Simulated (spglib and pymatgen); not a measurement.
Space group Pbcn (No. 60); a = 6.524 Å, b = 15.458 Å, c = 6.871 Å, α = β = γ = 90.00°

| atom | site | symmetry | x | y | z |
|---|---|---|---|---|---|
| Ba | 4c | .2. | 0.0000 | 0.1292 | 0.2500 |
| Zn | 4c | .2. | 0.0000 | 0.3902 | 0.2500 |
| Cl | 8d | 1 | 0.1466 | 0.3000 | 0.0264 |
| Cl | 8d | 1 | 0.2530 | 0.4626 | 0.4068 |

**Question.** Treat the ions as point charges Ba +2, Zn +2, Cl -1: what are the Madelung potentials and the lattice sum per formula unit?

**Answer.** Ewald energy -50.58 eV per BaZnCl4 (-4880 kJ/mol). Potentials: Ba (4c) -14.36 V, Zn (4c) -17.83 V, Cl (8d at 0.147, 0.300, 0.026) 9.05 V, Cl (8d at 0.253, 0.463, 0.407) 9.34 V (zero of potential: the cell average). This is the point-charge term alone, without repulsion, polarisation or covalency.

Coordinates from mp-23522 of the Materials Project (computed, not measured). (spglib and pymatgen; tolerance 0.01 Å.)
